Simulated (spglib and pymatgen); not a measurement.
## CaInPd structure problem

CaInPd: orthorhombic, a = 7.3100 Å, b = 4.4203 Å, c = 8.4304 Å, α = 90.00°, β = 90.00°, γ = 90.00°.

Question: Give the spacings of the planes (120) and (3 0 -2) and the angle between them.

Answer: d(120) = 2.116 Å, d(3 0 -2) = 2.110 Å, angle between normals 75.5°; both lie in the zone [-2 1 -3].

Question: Give the spacings of the planes (3 -2 1) and (1 -1 2) and the angle between them.

Answer: d(3 -2 1) = 1.607 Å, d(1 -1 2) = 2.815 Å, angle between normals 32.4°; both lie in the zone [-3 -5 -1].

Question: Give the spacings of the planes (203) and (132) and the angle between them.

Answer: d(203) = 2.228 Å, d(132) = 1.366 Å, angle between normals 68.2°; both lie in the zone [-9 -1 6].

The structure is the DFT-relaxed one (GGA, GGA+U or r2SCAN) of Materials Project entry mp-620571. Analysis: spglib and pymatgen, 0.01 Å.
